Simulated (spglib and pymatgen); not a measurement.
Space group Pmma (No. 51); a = 16.280 Å, b = 6.965 Å, c = 6.773 Å, α = 90.00°, β = 90.00°, γ = 90.00°

```json
[
 {"atom": "Rb", "site": "2f", "symmetry": "mm2", "x": "0.7500", "y": "0.5000", "z": "0.0154"},
 {"atom": "Nb", "site": "4h", "symmetry": ".2.", "x": "0.5000", "y": "0.2137", "z": "0.5000"},
 {"atom": "Nb", "site": "4i", "symmetry": ".m.", "x": "0.1410", "y": "0.0000", "z": "0.3810"},
 {"atom": "Cl", "site": "4k", "symmetry": "m..", "x": "0.2500", "y": "0.2336", "z": "0.5199"},
 {"atom": "Cl", "site": "2e", "symmetry": "mm2", "x": "0.2500", "y": "0.0000", "z": "0.0936"},
 {"atom": "Cl", "site": "4j", "symmetry": ".m.", "x": "0.0830", "y": "0.5000", "z": "0.6415"},
 {"atom": "Cl", "site": "4i", "symmetry": ".m.", "x": "0.0854", "y": "0.0000", "z": "0.7174"},
 {"atom": "Cl", "site": "8l", "symmetry": "1", "x": "0.0796", "y": "0.2529", "z": "0.1838"}
]
```

Question: List all atoms of the conventional cell.

Answer: 32 atoms, in fractional coordinates:

```tsv
atom	x	y	z
Rb	0.2500	0.5000	0.9846
Rb	0.7500	0.5000	0.0154
Nb	0.0000	0.2137	0.5000
Nb	0.0000	0.7863	0.5000
Nb	0.5000	0.2137	0.5000
Nb	0.5000	0.7863	0.5000
Nb	0.1410	0.0000	0.3810
Nb	0.3590	0.0000	0.3810
Nb	0.6410	0.0000	0.6190
Nb	0.8590	0.0000	0.6190
Cl	0.2500	0.2336	0.5199
Cl	0.2500	0.7664	0.5199
Cl	0.7500	0.2336	0.4801
Cl	0.7500	0.7664	0.4801
Cl	0.2500	0.0000	0.0936
Cl	0.7500	0.0000	0.9064
Cl	0.0830	0.5000	0.6415
Cl	0.4170	0.5000	0.6415
Cl	0.5830	0.5000	0.3585
Cl	0.9170	0.5000	0.3585
Cl	0.0854	0.0000	0.7174
Cl	0.4146	0.0000	0.7174
Cl	0.5854	0.0000	0.2826
Cl	0.9146	0.0000	0.2826
Cl	0.0796	0.2529	0.1838
Cl	0.0796	0.7471	0.1838
Cl	0.4204	0.2529	0.1838
Cl	0.4204	0.7471	0.1838
Cl	0.5796	0.2529	0.8162
Cl	0.5796	0.7471	0.8162
Cl	0.9204	0.2529	0.8162
Cl	0.9204	0.7471	0.8162
```

Structure: Materials Project mp-30107, relaxed with DFT. (spglib and pymatgen; tolerance 0.01 Å.)
